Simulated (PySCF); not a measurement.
Gas-phase reaction: Ga(OH)₃ + 3 F₂ ⇌ GaF₃ + 3 HOF

Method: PySCF energies (xtb for GFN2) plus ideal-gas RRHO corrections (1 bar). † marks an energy on the PBE0/def2-TZVP geometry and frequencies; other levels use their own. CCSD(T) freezes the core. 6-31G* has spherical d functions here. All species are closed-shell singlets. B3LYP is the form with VWN-RPA correlation. Ga: all electrons, no relativistic terms. Ga(OH)₃: computed as isolated molecules; such fragments, hydroxides, amides, oligomers or adducts are transient or little studied in the gas. CCSD(T) isn't extrapolated to the basis-set limit; its ΔH°(298 K) is -415.6 kJ in def2-SVP and -406.2 kJ in def2-TZVPP. The harmonic model lacks anharmonicity and excited electronic states, which grow with temperature; levels with a mode under 35 cm⁻¹ are left out.

ΔH° and ΔS° at 298 K: B3LYP/6-31G* -419 kJ, 47 J/K; CCSD(T)/def2-SVP† -416 kJ, 49 J/K; CCSD(T)/def2-TZVPP† -406 kJ, 49 J/K; GFN2-xTB -349 kJ, 54 J/K; HF/6-31G* -492 kJ, 49 J/K.

Question: With the heat capacities included, give log10 K (1 bar) at 600, 1000, 1200, 1800, 2000 K from B3LYP/6-31G*, CCSD(T)/def2-SVP†, CCSD(T)/def2-TZVPP†, GFN2-xTB, HF/6-31G*.

Answer: 
```
T (K)  B3LYP/6-31G*  CCSD(T)/def2-SVP†  CCSD(T)/def2-TZVPP†  GFN2-xTB  HF/6-31G*
-----  ------------  -----------------  -------------------  --------  ---------
600            38.8               38.6                 37.7      33.0       45.2
1000           23.9               23.8                 23.3      20.5       27.8
1200           20.1               20.1                 19.7      17.3       23.4
1800           13.8               13.8                 13.5      11.9       15.9
2000           12.5               12.5                 12.2      10.8       14.4
```
